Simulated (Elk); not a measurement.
Input and output of a self-consistent single point for the (001) slab of TiAl (cut from a parent of space group no. 123; 4 atoms in the cell) (Elk).

Method of the run: PBE, all-electron FP-LAPW, Elk's shipped species files, default APW+lo basis (Elk).

The change in words: lattice scaled in the plane by 0.98. Reference geometry:
```
CELL_PARAMETERS angstrom
      2.86106     0.00000     0.00000
      0.00000     2.86106     0.00000
      0.00000     0.00000    20.09960
ATOMIC_POSITIONS crystal
  Ti 0.50000 0.50000 0.34827
  Ti 0.50000 0.50000 0.55058
  Al 0.00000 0.00000 0.44942
  Al 0.00000 0.00000 0.65173
```

Reference input (self-consistent single point, DFT, PBE, all-electron FP-LAPW, Elk's shipped species files, default APW+lo basis): xctype = 20; rgkmax = 7; stype = 3; swidth = 0.00183747 Ha; ngridk = 8 8 1. This run's input differs from it in these lines:

```diff
@@ -16,4 +16,4 @@
 avec
-    5.4066236056    0.0000000000    0.0000000000
-    0.0000000000    5.4066236056    0.0000000000
+    5.2984915870    0.0000000000    0.0000000000
+    0.0000000000    5.2984915870    0.0000000000
     0.0000000000    0.0000000000   37.9827392145
```

Output, abridged:

```
│ Self-consistent loop started │
│ Loop number : 1 │
 total energy                :     -2239.66546484
│ Loop number : 2 │
 total energy                :     -2234.82188638
RMS change in Kohn-Sham potential (target) :   0.8228123035     (  0.1000000000E-05)
Absolute change in total energy (target)   :    4.843578451     (  0.1000000000E-03)
│ Loop number : 3 │
 total energy                :     -2235.92624680
RMS change in Kohn-Sham potential (target) :   0.9208130298     (  0.1000000000E-05)
Absolute change in total energy (target)   :   0.1065341930     (  0.1000000000E-03)
│ Loop number : 4 │
   [... lines left out ...]
Absolute change in total energy (target)   :   0.2838754881E-04 (  0.1000000000E-03)
│ Loop number : 40 │
 total energy                :     -2193.41773886
RMS change in Kohn-Sham potential (target) :   0.1052692673E-05 (  0.1000000000E-05)
Absolute change in total energy (target)   :   0.5984024892E-04 (  0.1000000000E-03)
│ Loop number : 41 │
 total energy                :     -2193.41778890
RMS change in Kohn-Sham potential (target) :   0.2164603309E-06 (  0.1000000000E-05)
Absolute change in total energy (target)   :   0.3508283226E-04 (  0.1000000000E-03)
Convergence targets achieved

│ Loop number : 42 │

Energies :
 Fermi                       :     0.260430770757E-01
 total energy                :     -2193.41778864

Density of states at Fermi energy :    172.5906811
 (states/Hartree/unit cell)

Estimated indirect band gap :   0.7233614671E-03
 from k-point      6 to k-point      1
Estimated direct band gap   :   0.8984872755E-02
 at k-point      9

Charges :
 core                        :    28.00000000
 valence                     :    42.00000000
 interstitial                :    6.779756077
 muffin-tins (core leakage)
  species :    1 (Ti)
   atom    1                 :    20.30671656     (  0.5224851662E-09)
   atom    2                 :    20.42067078     (  0.5914184698E-09)
  species :    2 (Al)
   atom    1                 :    11.30654059     (  0.4802050429E-03)
   atom    2                 :    11.18631599     (  0.4742021669E-03)
 total in muffin-tins        :    63.22024392
 total calculated charge     :    69.99104647
 total charge                :    70.00000000
 error                       :   0.8953529279E-02

│ Self-consistent loop stopped │
```

The run converged in 42 iterations. The count includes the last loop, which Elk runs after its targets are met. Against the reference run the free energy drops by 19.4 meV/atom.

The starting cell comes from a database of computed structures (which also holds hypothetical and non-ambient phases and stackings), without a prior relaxation at this level. The slab is cut from that crystal, and its faces are unrelaxed. Its lattice was rescaled in the plane by a random factor within 2.5 % of one. For this run, on top of that: lattice scaled in the plane by 0.98. Spin polarisation is off. The two faces of this cut differ, and no dipole correction was used. Values depend on the basis (sphere radii, cutoffs, local orbitals), which need not be converged. The log's line on a gap gives a spacing of levels on this mesh, which the program prints for metals too.

Cost on one core of a shared machine: roughly 80 s.
